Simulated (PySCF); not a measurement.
Gas-phase reaction: 2 CH3 ⇌ C2H6

Energies from PySCF, thermal terms from the rigid-rotor harmonic-oscillator model, ideal gas at 1 bar. The comparison is the NASA 1993 polynomial table, which mixes measured and estimated data. † marks an energy on the PBE0/def2-TZVP geometry and frequencies; other levels use their own. CCSD(T) freezes the core. 6-31G* has spherical d functions here. Open shells (unrestricted): CH3 (multiplicity 2); the rest are closed-shell singlets. B3LYP is the form with VWN-RPA correlation. CCSD(T) isn't extrapolated to the basis-set limit; its ΔH°(298 K) is -372.6 kJ in def2-SVP and -368.8 kJ in def2-TZVPP. The harmonic model lacks anharmonicity and excited electronic states, which grow with temperature; levels with a mode under 35 cm⁻¹ are left out. Internal rotation in C2H6 is treated as a harmonic vibration of one conformer, which makes the entropy rough.

ΔH° and ΔS° at 298 K: table -378 kJ, -159 J/K; B3LYP/def2-TZVP† -354 kJ, -162 J/K; CCSD(T)/def2-SVP† -373 kJ, -162 J/K; HF/6-31G* -255 kJ, -169 J/K.

Question: With the heat capacities included, give log10 K at 800, 1200, 1800, 2000, 2500 K for each.

Answer: 
```
T (K)  table  B3LYP/def2-TZVP†  CCSD(T)/def2-SVP†  HF/6-31G*
-----  -----  ----------------  -----------------  ---------
800     16.1              14.3               15.5        7.4
1200     7.7               6.5                7.3        1.6
1800     2.2               1.4                1.9       -2.1
2000     1.1               0.3                0.8       -2.9
2500    -0.8              -1.5               -1.1       -4.2
```
Ten kJ in ΔG° is worth 0.65 decades in K at 800 K and 0.21 at 2500 K. Holding ΔH° and ΔS° at their 298 K values would give -0.4 (table), -1.0 (B3LYP/def2-TZVP†), -0.7 (CCSD(T)/def2-SVP†) at 2500 K.
